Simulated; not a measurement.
AlF, SMILES `[F][Al]` (excited triplet) (charge 0, multiplicity 3). This triplet is an excited state, 3.28 eV above the relaxed singlet at the level composite: frozen-core CCSD(T) with HF/cc-pV5Z and the correlation energy extrapolated as X^-3 from cc-pVQZ and cc-pV5Z, plus CCSDT(Q) minus CCSD(T) in cc-pVTZ // B3LYP-D3(BJ)/def2-TZVP.

These are frozen-core CCSDT(Q)/cc-pVDZ // B3LYP-D3(BJ)/def2-TZVP run with values and carry that method's errors.

Input for the program:
```yaml
crystal:
  periodic: [false, false, false]
  atoms:
    - { symbol: F, position_ang: [0.832727, -0.000004, -0.000003] }
    - { symbol: Al, position_ang: [-0.832727, 0.000004, 0.000003] }
basis:
  gaussian: { orbitals: cc-pVDZ }
correlation:
  method: ccsdt_q
magnetization:
  spin_polarized: true
  initial_magnetization: 2
```

Output:

```
Functional definition: HF
547 factors; integrals over basis functions are off by at most 1.1e-7 eV
mean field evaluation 1: about -9286.1062 eV, gradient 1.8e1 eV
mean field evaluation 2: about -9286.1483 eV, gradient 1.8e1 eV
mean field evaluation 4: about -9287.9871 eV, gradient 2.4e0 eV
mean field evaluation 8: about -9288.1276 eV, gradient 1.2e-1 eV
mean field evaluation 16: about -9288.1279 eV, gradient 1.6e-6 eV
mean field evaluation 32: about -9288.1279 eV, gradient 6.9e-5 eV
mean field evaluation 64: about -9283.1707 eV, gradient 4.4e-2 eV
mean field evaluation 96: about -9285.2032 eV, gradient 3.3e-4 eV
mean field -9288.12792757 eV, -341.3324056189 hartree, gradient 1.6e-6 eV, S^2 2.001195; 3 other end points of the search recorded, 0 dependent functions left out
determinant -9288.12792757 eV, -341.3324056189 hartree, with singles and doubles -9294.01841102 eV, -341.5488768929 hartree
determinant -9285.20323103 eV, -341.2249250037 hartree, with singles and doubles -9291.34014761 eV, -341.4504525280 hartree
6 core orbitals not correlated
reference -9288.12792757 eV, -341.3324056189 hartree; 6, 4 occupied and 20, 22 virtual orbitals, 547 factors
second order -5.78496218 eV of doubles, -0.00000000 eV of singles
cycle   1  -5.70345604 eV  change    8.2e-2 eV  update   7.5e-2
cycle   2  -5.88183471 eV  change   -1.8e-1 eV  update   4.2e-2
cycle   3  -6.00046532 eV  change   -1.2e-1 eV  update   2.0e-2
cycle   4  -6.00792794 eV  change   -7.5e-3 eV  update   8.5e-3
cycle   5  -5.99787742 eV  change    1.0e-2 eV  update   4.6e-3
cycle   6  -5.99843797 eV  change   -5.6e-4 eV  update   2.0e-3
cycle   7  -6.00070581 eV  change   -2.3e-3 eV  update   9.9e-4
cycle   8  -6.00120937 eV  change   -5.0e-4 eV  update   4.5e-4
cycle   9  -6.00093278 eV  change    2.8e-4 eV  update   2.3e-4
cycle  10  -6.00097640 eV  change   -4.4e-5 eV  update   1.0e-4
cycle  11  -6.00093755 eV  change    3.9e-5 eV  update   5.1e-5
cycle  12  -6.00090450 eV  change    3.3e-5 eV  update   2.9e-5
cycle  13  -6.00092196 eV  change   -1.7e-5 eV  update   9.8e-6
cycle  14  -6.00092463 eV  change   -2.7e-6 eV  update   6.1e-6
cycle  15  -6.00092164 eV  change    3.0e-6 eV  update   3.8e-6
cycle  16  -6.00092086 eV  change    7.9e-7 eV  update   1.9e-6
cycle  17  -6.00092103 eV  change   -1.7e-7 eV  update   1.2e-6
perturbative correction -0.01371419 eV, -0.0005039871 hartree
Total energy: -9294.14256279 eV, -341.5534393863 hartree
```
